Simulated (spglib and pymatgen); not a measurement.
CsMgCl₃: hexagonal, a = 7.2929 Å, b = 7.2929 Å, c = 6.1816 Å, α = 90.00°, β = 90.00°, γ = 120.00°.

Task: Give the spacings of the planes (-1 0 3) and (3 -2 1) and the angle between them.

Result: d(-1 0 3) = 1.959 Å, d(3 -2 1) = 2.227 Å, angle between normals 82.9°; both lie in the zone [351].

Task: Give the spacings of the planes (1 3 -1) and (302) and the angle between them.

Result: d(1 3 -1) = 1.685 Å, d(302) = 1.740 Å, angle between normals 66.6°; both lie in the zone [6 -5 -9].

Task: Compute d for (1 1 -1) and (320) and their interplanar angle.

Result: d(1 1 -1) = 3.141 Å, d(320) = 1.449 Å, angle between normals 31.2°; both lie in the zone [2 -3 -1].

Structure: Materials Project mp-23004, relaxed with DFT. By spglib and pymatgen, symprec 0.01 Å.
